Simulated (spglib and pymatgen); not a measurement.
Space group P4/nmm, origin choice 1 (No. 129); a = b = 4.408 Å, c = 9.901 Å, α = β = γ = 90.00°

| atom | site | symmetry | x | y | z |
|---|---|---|---|---|---|
| Dy | 2c | 4mm | 0.0000 | 0.5000 | 0.2413 |
| Ni | 2a | -4m2 | 0.0000 | 0.0000 | 0.0000 |
| Ni | 2c | 4mm | 0.5000 | 0.0000 | 0.3752 |
| Sb | 2b | -4m2 | 0.5000 | 0.5000 | 0.5000 |
| Sb | 2c | 4mm | 0.5000 | 0.0000 | 0.1270 |

Q: How many optical modes are there at Γ, of which symmetry, and which show in IR and Raman spectra?

A: Point group 4/mmm, 10 atoms in the primitive cell, 30 modes. Γ = 3A1g + 2B1g + 5Eg + 5A2u + 5Eu. Acoustic: A2u + Eu. IR active: 4A2u + 4Eu. Raman active: 3A1g + 2B1g + 5Eg. Silent: none. (Labels as in phonopy's character tables, standard setting.)

The structure is the DFT-relaxed one (GGA, GGA+U or r2SCAN) of Materials Project entry mp-1080718. Analysis: spglib and pymatgen, 0.01 Å.
